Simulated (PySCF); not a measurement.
Gas-phase reaction: 2 TiCl4 + 4 H + O2 = 2 TiCl4.H2O

Computed with PySCF (xtb for GFN2) and rigid-rotor harmonic-oscillator thermochemistry at 1 bar. † marks an energy on the PBE0/def2-TZVP geometry and frequencies; other levels use their own. MP2 and CCSD(T) freeze the core. Open shells (unrestricted): H (multiplicity 2), O2 (multiplicity 3); the rest are closed-shell singlets. GFN2 has no spin-polarisation term. Adducts (TiCl4.H2O) have no counterpoise correction, and HF, PBE, BLYP, B3LYP and PBE0 lack dispersion. TiCl4.H2O: computed as isolated molecules; such fragments, hydroxides, amides, oligomers or adducts are transient or little studied in the gas. MP2 isn't extrapolated to the basis-set limit. CCSD(T) isn't extrapolated to the basis-set limit. Warning, large T1 diagnostic: TiCl4, TiCl4.H2O (CCSD(T)/def2-SVP†).

```csv
level,"ΔH°(298 K), kJ"
BLYP/def2-TZVP†,-1284
CCSD(T)/def2-SVP†,[?]
GFN2-xTB,[?]
HF/def2-TZVP†,-1078
M06-2X/def2-TZVP†,[?]
MP2/def2-SVP†,-1308
r2SCAN/def2-TZVP†,[?]
ωB97M-V/def2-TZVP†,-1385
```

### Question
Fill in the missing entries.

### Answer

- CCSD(T)/def2-SVP†, ΔH°(298 K), kJ: -1337
- GFN2-xTB, ΔH°(298 K), kJ: -1864
- M06-2X/def2-TZVP†, ΔH°(298 K), kJ: -1399
- r2SCAN/def2-TZVP†, ΔH°(298 K), kJ: -1337
